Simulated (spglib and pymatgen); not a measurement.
Simulated powder pattern, Cu Kα1, λ = 1.54056 Å (kinematic, ideal powder, no thermal factors, no anomalous dispersion; the 14 strongest lines at most, above 1 %, up to 2θ = 90°):

```json
[
 {"2θ (°)": "18.47", "I/Imax (%)": "38"},
 {"2θ (°)": "18.50", "I/Imax (%)": "83"},
 {"2θ (°)": "25.36", "I/Imax (%)": "26"},
 {"2θ (°)": "26.26", "I/Imax (%)": "100"},
 {"2θ (°)": "27.16", "I/Imax (%)": "21"},
 {"2θ (°)": "37.45", "I/Imax (%)": "20"},
 {"2θ (°)": "37.50", "I/Imax (%)": "32"},
 {"2θ (°)": "40.92", "I/Imax (%)": "24"},
 {"2θ (°)": "42.08", "I/Imax (%)": "25"},
 {"2θ (°)": "42.11", "I/Imax (%)": "29"},
 {"2θ (°)": "45.25", "I/Imax (%)": "22"},
 {"2θ (°)": "45.77", "I/Imax (%)": "17"},
 {"2θ (°)": "47.45", "I/Imax (%)": "37"},
 {"2θ (°)": "54.04", "I/Imax (%)": "17"}
]
```

Which structure gives this pattern?
A. EuHfS3, Pnma (No. 62), a = 7.0785 Å, b = 9.6417 Å, c = 6.6070 Å, α = β = γ = 90.00°
B. HfPbS3, Pnma (No. 62), a = 9.1347 Å, b = 3.7601 Å, c = 14.0402 Å, α = β = γ = 90.00°
C. CaHfS3, Pnma (No. 62), a = 7.0179 Å, b = 9.5982 Å, c = 6.5603 Å, α = β = γ = 90.00°
D. Ca2SiS4, Pnma (No. 62), a = 13.6396 Å, b = 8.1917 Å, c = 6.2185 Å, α = β = γ = 90.00°

C, CaHfS3, Pnma (No. 62), a = 7.0179 Å, b = 9.5982 Å, c = 6.5603 Å, α = β = γ = 90.00°

Other candidates: Ca2SiS4, DFT-relaxed, Materials Project mp-1194033; EuHfS3, DFT-relaxed, Materials Project mp-1190059; HfPbS3, DFT-relaxed, Materials Project mp-22147.

Coordinates from mp-1190098 of the Materials Project (computed, not measured). Worked out with spglib and pymatgen to 0.01 Å.
